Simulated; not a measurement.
# TaTiS4 (Ta on 50 % of the Ti sites, one arrangement): which shell does photoemission see at 100 and 1486.7 eV? (r²SCAN)

The valence band of TaTiS4 (Ta on 50 % of the Ti sites, one arrangement) mixes several shells. Work out by hand which one leads the spectrum's area at each photon energy.

Filled states come from the projected DOS of the program (r²SCAN, plane waves); cross sections σ and asymmetry parameters β are those of free atoms in a Dirac–Hartree–Slater calculation. A shell's area is states × σ × angular factor, which is 1 − β·P₂(cos θ)/2 for unpolarised light, with θ = 45° from the beam and P₂ = 0.250.

**At 100 eV** (states counted from 17.1 eV below the zero; other shells add 0.033 to the products' sum of 7.43):

| shell | filled states a cell | cross section (Mb an electron) | β | angular factor | product | share by hand (%) | share in the simulated spectrum (%) |
| --- | --- | --- | --- | --- | --- | --- | --- |
| Ta 5d | 7.40 | 0.0588 | 1.89 | 0.76 | 0.332 | 4 | 4 |
| Ti 3d | 5.50 | 0.441 | 1.06 | 0.87 | 2.11 | 28 | 28 |
| S 3s | 14.13 | 0.117 | 2.00 | 0.75 | 1.24 | 17 | 17 |
| S 3p | 35.66 | 0.128 | 1.47 | 0.82 | 3.72 | 50 | 50 |

**At 1486.7 eV** (states counted from 17.1 eV below the zero; other shells add 0.00046 to the products' sum of 0.0267):

| shell | filled states a cell | cross section (Mb an electron) | β | angular factor | product | share by hand (%) | share in the simulated spectrum (%) |
| --- | --- | --- | --- | --- | --- | --- | --- |
| Ta 5d | 7.40 | 0.00123 | 1.34 | 0.83 | 0.00757 | 28 | 28 |
| Ti 3d | 5.50 | 9.17e-05 | 0.73 | 0.91 | 0.000459 | 2 | 2 |
| S 3s | 14.13 | 0.000984 | 2.00 | 0.75 | 0.0104 | 39 | 39 |
| S 3p | 35.66 | 0.000255 | 1.12 | 0.86 | 0.00782 | 29 | 29 |

S 3p leads at 100 eV and S 3s at 1486.7 eV. Between the two energies σ of S 3p changes by a factor 0.0020 and that of S 3s by 0.0084, so their ratio moves 4.2-fold in favour of the second. The simulated spectrum uses the same rule on the energy-resolved DOS, so the two share columns agree within a few points.

The potential files freeze Ta 4f, so these lines are missing from the sums. Only crystals where the two columns agree within 4 points and the lead is clear are worked in this form. Free-atom cross sections ignore the solid's final states, no escape depth or background enters, and the count of states a shell hangs on the projection.

Measured cost of the runs behind these results (r2SCAN, TaTiS4, 12 atoms, k-mesh 4×4×4, cutoff 500 eV), all on 4 threads of Intel Xeon Platinum 8488C (Sapphire Rapids), shared host:

| run | wall time |
| --- | --- |
| relaxation of atoms | 34 s |
| SCF, states at listed k-points, fields at the nuclei and DOS | 21 s |
